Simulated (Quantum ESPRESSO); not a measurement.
**LiLaSO (P4/nmm) under strain**

```
CELL_PARAMETERS angstrom
      4.02141     0.00000     0.00000
      0.00000     4.02141     0.00000
      0.00000     0.00000     8.77209
ATOMIC_POSITIONS crystal
  Li 0.50000 0.50000 0.50000
  Li 0.00000 0.00000 0.50000
  La 0.00000 0.50000 0.85657
  La 0.50000 0.00000 0.14343
  S  0.50000 0.00000 0.66062
  S  0.00000 0.50000 0.33938
  O  0.00000 0.00000 0.00000
  O  0.50000 0.50000 0.00000
```
The cell was made here from a computed Materials Project entry: atoms relaxed in the unchanged cell (PBE without dispersion, pw.x of a modified build of Quantum ESPRESSO, symmetry kept). The parent is LiLaSO in P4/nmm; whether this form has been observed was not checked. Stability against distortions was not tested. The run has no spin polarisation.

The last row's change in full: strained by +2 % along the unique axis and by -1 % across it, atoms relaxed (PBE, pw.x of Quantum ESPRESSO); the other rows go along the same path.

Method: field gradients by a PBE PAW density (pw.x of Quantum ESPRESSO, JTH datasets) with the all-electron reconstruction of Petrilli and co-workers, 30 Ha, k-mesh 6×6×3 through Γ. Values are those of the named site's first atom. Cores are frozen. Against all-electron runs on small test molecules, this scheme's |Vzz| missed by +6 % on Li, −3 % on S, −2 to +6 % on O. La had no test against all-electron runs. Spin–orbit coupling is left out, a limit on La.

Unchanged cell: Vzz La (a.u.) = 0.930, Vzz S (a.u.) = -0.097, Vzz O (a.u.) = 0.074.

Problem. How do these values move along the path (axial strain (%): -2, +2)?

Solution. 
```csv
axial strain (%),Vzz La (a.u.),Vzz S (a.u.),Vzz O (a.u.)
-2,1.098,-0.130,0.052
0,0.930,-0.097,0.074
+2,0.747,-0.056,0.096
```
